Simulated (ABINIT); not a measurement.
## A self-consistent single point of Co (P6_3/mmc, 2 atoms in the cell) with ABINIT

Computed with PBE, norm-conserving pseudopotentials (PseudoDojo nc-sr-05 PBE standard) (plane waves; ABINIT 10.0.3).

The input file:

```
# Co, PseudoDojo nc-sr-05 PBE standard
pp_dirpath "./"
pseudos "Co.upf"
acell 4.6592578708 4.6592578708 7.5790962221
rprim
         1.0000000000   -0.0000001094    0.0000000000
        -0.4999999053    0.8660254585    0.0000000000
         0.0000000000    0.0000000000    1.0000000000
natom 2
ntypat 1
znucl 27
typat 1 1
xcart
         0.0000002943    2.6900237859    1.8947740555
         2.3296290825    1.3450116381    5.6843221666
ecut 48
ixc 11
nsppol 2
spinat
      0 0 3
      0 0 3
occopt 7
tsmear 0.00499791
nband 27
kptopt 1
ngkpt 20 20 11
nshiftk 1
shiftk 0 0 0
nstep 100
tolvrs 1.0e-10
prtwf 0
prtden 0
enunit 2
```

The program printed (abridged):

```
 Symmetries : space group P6_3/m m c (#194); Bravais hP (primitive hexag.)

 -outvars: echo values of preprocessed input variables --------
            acell      4.6592578708E+00  4.6592578708E+00  7.5790962221E+00 Bohr
             ecut      4.80000000E+01 Hartree
           enunit           2
              ixc          11
         kptrlatt       20    0    0      0   20    0      0    0   11
          kptrlen      8.33700584E+01
            natom           2
            nband          27
            ngfft          30      30      48
             nkpt         264
           nspden           2
           nsppol           2
            nstep         100
             nsym          24
           ntypat           1
           occopt           7
            rprim      1.0000000000E+00 -1.0940000000E-07  0.0000000000E+00
                      -4.9999990530E-01  8.6602545850E-01  0.0000000000E+00
                       0.0000000000E+00  0.0000000000E+00  1.0000000000E+00
          spgroup         194
           spinat      0.0000000000E+00  0.0000000000E+00  3.0000000000E+00
                       0.0000000000E+00  0.0000000000E+00  3.0000000000E+00
           tolvrs      1.00000000E-10
           tsmear      4.99791000E-03 Hartree
            typat      1  1
             xred      3.3333333334E-01  6.6666666665E-01  2.5000000000E-01
                       6.6666666668E-01  3.3333333332E-01  7.5000000000E-01
            znucl       27.00000

== DATASET  1 ==================================================================

 Exchange-correlation functional for the present dataset will be:
  GGA: Perdew-Burke-Ernzerhof functional - ixc=11
 Citation for XC functional:
  J.P.Perdew, K.Burke, M.Ernzerhof, PRL 77, 3865 (1996)

 Real(R)+Recip(G) space primitive vectors, cartesian coordinates (Bohr,Bohr^-1):
 R(1)=  4.6592579 -0.0000005  0.0000000  G(1)=  0.2146265  0.1239146  0.0000000
 R(2)= -2.3296285  4.0350359  0.0000000  G(2)=  0.0000000  0.2478293  0.0000000
 R(3)=  0.0000000  0.0000000  7.5790962  G(3)=  0.0000000  0.0000000  0.1319419
 Unit cell volume ucvol=  1.4248907E+02 bohr^3
 Angles (23,13,12)=  9.00000000E+01  9.00000000E+01  1.20000000E+02 degrees

 getcut: wavevector=  0.0000  0.0000  0.0000  ngfft=  30  30  48
         ecut(hartree)=     48.000   => boxcut(ratio)=   2.03066

12 -101130 2 -1 1388                          pspcod,pspxc,lmax,lloc,mmax
     nproj     2     2     2

   1.27473929E+03                                ecore*ucvol(ha*bohr**3)

_setup2: Arith. and geom. avg. npw (full set) are    2263.173    2263.167

--- !BeginCycle
solver: {iscf: 7, nstep: 100, nline: 4, wfoptalg: 0, }
tolerances: {tolvrs: 1.00E-10, }
...

     iter   Etot(hartree)     deltaE(h) residm    vres2    magn
 ETOT  1  -305.86372683685    -3.06E+02 4.52E-01 5.26E+01 3.586
 ETOT  2  -306.05825605507    -1.95E-01 4.06E-02 8.84E+01 3.208
 ETOT  3  -306.07316802265    -1.49E-02 1.23E-02 7.31E+00 3.217
 ETOT  4  -306.07449182307    -1.32E-03 7.02E-03 2.33E-02 3.192
 ETOT  5  -306.07450195872    -1.01E-05 3.00E-03 4.44E-03 3.201
 ETOT  6  -306.07450427034    -2.31E-06 2.13E-03 4.08E-04 3.205
 ETOT  7  -306.07450456694    -2.97E-07 1.78E-03 2.23E-05 3.206
 ETOT  8  -306.07450457713    -1.02E-08 1.38E-03 1.10E-06 3.207
 ETOT  9  -306.07450457759    -4.63E-10 1.06E-03 4.70E-08 3.207
 ETOT 10  -306.07450457760    -1.03E-11 1.15E-03 9.52E-10 3.207
 ETOT 11  -306.07450457760    -3.47E-12 1.04E-03 4.82E-11 3.207

 At SCF step   11       vres2   =  4.82E-11 < tolvrs=  1.00E-10 =>converged.

 Cartesian components of stress tensor (hartree/bohr^3)
  sigma(1 1)= -2.47327203E-04  sigma(3 2)=  0.00000000E+00
  sigma(2 2)= -2.47327205E-04  sigma(3 1)=  0.00000000E+00
  sigma(3 3)= -1.83135584E-04  sigma(2 1)=  3.11807885E-12

 Integrated electronic and magnetization densities in atomic spheres:
 Radius=ratsph(iatom), smearing ratsm=  0.0000. Diff(up-dn)=approximate z local magnetic moment.
 Atom    Radius    up_density   dn_density  Total(up+dn)  Diff(up-dn)
    1   2.00000     8.479923     6.790009     15.269932     1.689913
    2   2.00000     8.479923     6.790009     15.269932     1.689913
  Sum:             16.959846    13.580019     30.539864     3.379827
 Total magnetization (from the atomic spheres):             3.379827
 Total magnetization (exact up - dn):                       3.206786

 ----iterations are completed or convergence reached----

 reduced coordinates (array xred) for    2 atoms
       0.333333333345      0.666666666653      0.250000000000
       0.666666666678      0.333333333320      0.750000000000
 cartesian forces (eV/Angstrom) at end:
    1     -0.00000000000000    -0.00000000000000    -0.00000000000000
    2     -0.00000000000000    -0.00000000000000     0.00000000000000
 frms,max,avg= 8.2402543E-30 1.4272539E-29   0.000E+00  0.000E+00  0.000E+00 e/A
 length scales=  4.659257870800  4.659257870800  7.579096222100 bohr
              =  2.465573074171  2.465573074171  4.010684982446 angstroms
 Fermi (or HOMO) energy (hartree) =   0.46605   Average Vxc (hartree)=  -0.52749
 Magnetization (Bohr magneton)=  3.20678606E+00
 Total spin up =  1.86033930E+01   Total spin down =  1.53966070E+01
 Eigenvalues (hartree) for nkpt= 264  k points, SPIN UP:
 kpt#   1, nband= 27, wtk=  0.00023, kpt=  0.0000  0.0000  0.0000 (reduced coord)
  -3.06208   -3.05978   -1.72006   -1.70850   -1.70850   -1.70690   -1.70663   -1.70663
   0.12953    0.26917    0.36479    0.36690    0.36690    0.37874    0.37874    0.39288
   0.39288    0.43454    0.43454    0.45732    0.70341    1.27871    1.38582    1.38582
   1.39388    1.39882    1.42989
      occupation numbers for kpt#   1
   1.00000    1.00000    1.00000    1.00000    1.00000    1.00000    1.00000    1.00000
   1.00000    1.00000    1.00000    1.00000    1.00000    1.00000    1.00000    1.00000
   1.00000    1.00000    1.00000    0.99328    0.00000    0.00000    0.00000    0.00000
   0.00000    0.00000    0.00000
 prteigrs : prtvol=0 or 1, do not print more k-points.

 Eigenvalues (hartree) for nkpt= 264  k points, SPIN DOWN:
 kpt#   1, nband= 27, wtk=  0.00023, kpt=  0.0000  0.0000  0.0000 (reduced coord)
  -2.99758   -2.99515   -1.65206   -1.64009   -1.64009   -1.63811   -1.63811   -1.63796
   0.12675    0.30410    0.42712    0.42957    0.42957    0.44346    0.44346    0.45245
   0.46102    0.46102    0.50712    0.50712    0.74024    1.26694    1.38622    1.38880
   1.39582    1.39582    1.43976
      occupation numbers for kpt#   1
   1.00000    1.00000    1.00000    1.00000    1.00000    1.00000    1.00000    1.00000
   1.00000    1.00000    1.00000    1.00000    1.00000    1.00000    1.00000    0.99994
   0.92292    0.92292    0.00000    0.00000    0.00000    0.00000    0.00000    0.00000
   0.00000    0.00000    0.00000
 prteigrs : prtvol=0 or 1, do not print more k-points.

 Fermi (or HOMO) energy (eV) =  12.68199   Average Vxc (eV)= -14.35373
 Eigenvalues (   eV  ) for nkpt= 264  k points, SPIN UP:
 kpt#   1, nband= 27, wtk=  0.00023, kpt=  0.0000  0.0000  0.0000 (reduced coord)
 -83.32355  -83.26074  -46.80517  -46.49073  -46.49073  -46.44700  -46.43989  -46.43989
   3.52464    7.32446    9.92655    9.98387    9.98387   10.30608   10.30608   10.69071
  10.69071   11.82456   11.82456   12.44425   19.14083   34.79543   37.71008   37.71008
  37.92934   38.06378   38.90938
 prteigrs : prtvol=0 or 1, do not print more k-points.

 Eigenvalues (   eV  ) for nkpt= 264  k points, SPIN DOWN:
 kpt#   1, nband= 27, wtk=  0.00023, kpt=  0.0000  0.0000  0.0000 (reduced coord)
 -81.56819  -81.50217  -44.95495  -44.62907  -44.62907  -44.57530  -44.57530  -44.57105
   3.44900    8.27510   11.62249   11.68907   11.68907   12.06720   12.06720   12.31180
  12.54495   12.54495   13.79942   13.79942   20.14300   34.47517   37.72085   37.79107
  37.98229   37.98230   39.17795
 prteigrs : prtvol=0 or 1, do not print more k-points.

--- !EnergyTerms
comment             : Components of total free energy in Hartree
kinetic             :  1.35553084552554E+02
hartree             :  7.41129117848761E+01
xc                  : -5.60979638701931E+01
Ewald energy        : -2.01342157489146E+02
psp_core            :  8.94622515475072E+00
local_psp           : -2.29606373042773E+02
non_local_psp       : -3.76396930916483E+01
internal            : -3.06073966001580E+02
'-kT*entropy'       : -5.38576025274962E-04
total_energy        : -3.06074504577605E+02
total_energy_eV     : -8.32871083382054E+03
band_energy         : -2.55436185422553E+01
...

-Cartesian components of stress tensor (GPa)         [Pressure=  6.6471E+00 GPa]
- sigma(1 1)= -7.27661631E+00  sigma(3 2)=  0.00000000E+00
- sigma(2 2)= -7.27661637E+00  sigma(3 1)=  0.00000000E+00
- sigma(3 3)= -5.38803400E+00  sigma(2 1)=  9.17370314E-08

 Calculation completed.
```

The run converged in 11 iterations.

The starting cell comes from a database of computed structures (which also holds hypothetical and non-ambient phases and stackings), without a prior relaxation at this level. Its lattice was rescaled by a random factor within 2.5 % of one. The magnetic order is the one reached from the typed start; others were not searched systematically. With a pressure of about 7 GPa the cell is away from its equilibrium volume at this level.

Cost on one core of a shared machine: roughly 10 min.
